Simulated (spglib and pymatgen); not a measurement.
**Er₂Ga₈Co structure problem**

```yaml
crystal:
  lattice:
    - [4.17044, 0.00000, 0.00000]
    - [0.00000, 4.17044, 0.00000]
    - [0.00000, 0.00000, 10.96687]
  atoms:
    - { symbol: Er, position: [0.50000, 0.50000, 0.30574] }
    - { symbol: Er, position: [0.50000, 0.50000, 0.69426] }
    - { symbol: Ga, position: [0.00000, 0.50000, 0.11592] }
    - { symbol: Ga, position: [0.00000, 0.50000, 0.88408] }
    - { symbol: Ga, position: [0.50000, 0.00000, 0.11592] }
    - { symbol: Ga, position: [0.50000, 0.00000, 0.88408] }
    - { symbol: Ga, position: [0.00000, 0.00000, 0.30499] }
    - { symbol: Ga, position: [0.00000, 0.00000, 0.69501] }
    - { symbol: Ga, position: [0.00000, 0.50000, 0.50000] }
    - { symbol: Ga, position: [0.50000, 0.00000, 0.50000] }
    - { symbol: Co, position: [0.50000, 0.50000, 0.00000] }
```

Problem. Compute the reciprocal basis b1, b2, b3 (a_i·b_j = 2π δ_ij).

Solution. rows in 1/Å:
```
1.5066  0.0000  0.0000
0.0000  1.5066  0.0000
0.0000  0.0000  0.5729
```

Zone volume 1.300 Å⁻³.

Problem. Reduce the Γ-centred 12×12×4 Monkhorst–Pack mesh by symmetry and time reversal: how many points are left?

Solution. 84 of 576.

The structure is the DFT-relaxed one (GGA, GGA+U or r2SCAN) of Materials Project entry mp-985468. Analysis: spglib and pymatgen, 0.01 Å.
